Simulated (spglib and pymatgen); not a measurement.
## Cu3AsS3: a form to analyse

Cu3AsS3: cubic, a = 9.9654 Å, b = 9.9654 Å, c = 9.9654 Å, α = 90.00°, β = 90.00°, γ = 90.00°.

Q: Compute d for (3 0 -2) and (1 -1 0) and their interplanar angle.

A: d(3 0 -2) = 2.764 Å, d(1 -1 0) = 7.047 Å, angle between normals 54.0°; both lie in the zone [-2 -2 -3].

Q: Compute d for (0 -1 2) and (2 2 -1) and their interplanar angle.

A: d(0 -1 2) = 4.457 Å, d(2 2 -1) = 3.322 Å, angle between normals 126.6°; both lie in the zone [-3 4 2].

Q: Give the spacings of the planes (3 3 -2) and (210) and the angle between them.

A: d(3 3 -2) = 2.125 Å, d(210) = 4.457 Å, angle between normals 30.9°; both lie in the zone [2 -4 -3].

The structure is the DFT-relaxed one (GGA, GGA+U or r2SCAN) of Materials Project entry mp-504884. By spglib and pymatgen, symprec 0.01 Å.
